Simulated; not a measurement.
Input for the program: R-B3LYP/def2-TZVPPD on CHN (SMILES C#N) with ghost functions, monomers drawn apart or pushed together. Files ending in .json are basis or fitting sets from the Basis Set Exchange.

Input for the program:
```yaml
crystal:
  periodic: [false, false, false]
  atoms:
    - {symbol: C, position_ang: [0.24623677, 0.20949203, 6.28186235]}
    - {symbol: N, position_ang: [1.37057673, 0.40940033, 6.38350093]}
    - {symbol: H, position_ang: [-0.79854188, 0.02254569, 6.17686064]}
basis:
  gaussian:
    orbitals: def2-TZVPPD.json
    ghost_atoms:
      - {symbol: P, position_ang: [-0.64709614, -0.62449912, 0.24138544]}
      - {symbol: H, position_ang: [0.13737804, 0.54746837, 0.10940676]}
      - {symbol: H, position_ang: [0.47675753, -1.48112632, 0.33871366]}
      - {symbol: H, position_ang: [-0.79517423, -0.80731467, -1.15684505]}
hamiltonian:
  xc: {name: B3LYP}
scf: {lower_state_search: off}
```

Output:

```
WARN dft: RAYON_NUM_THREADS=2 ignored (pool sized by the plan → 2); use --threads N
Functional definition: B3LYP
these checks for a lower state are left out or cut short: stability, starts, cluster_reference, orbital_swaps, neighbouring_geometries, increment
integrals: 0.06 GiB planned
879 factors; their error is unknown
mean field: 0.58 GiB planned
mean field evaluation 1: about -2539.4551 eV, gradient 4.4e1 eV
mean field evaluation 2: about -2531.3117 eV, gradient 7.2e1 eV
mean field evaluation 4: about -2543.2977 eV, gradient 2.2e0 eV
mean field evaluation 8: about -2543.3109 eV, gradient 2.5e-2 eV
mean field -2543.31091706 eV, -93.4649522840 hartree, gradient 5.6e-6 eV, S^2 0.000000; 0 other end points of the search recorded, 0 dependent functions left out
reference -2543.31110112 eV, -93.4649590480 hartree; 7, 7 occupied and 183, 183 virtual orbitals, 879 factors
Total energy: -2543.31110112 eV, -93.4649590480 hartree
Checks for a lower state left out: stability, starts, cluster_reference, orbital_swaps, neighbouring_geometries, increment
```

Self-consistency was reached.

Cost: very roughly 1.7 core-seconds.
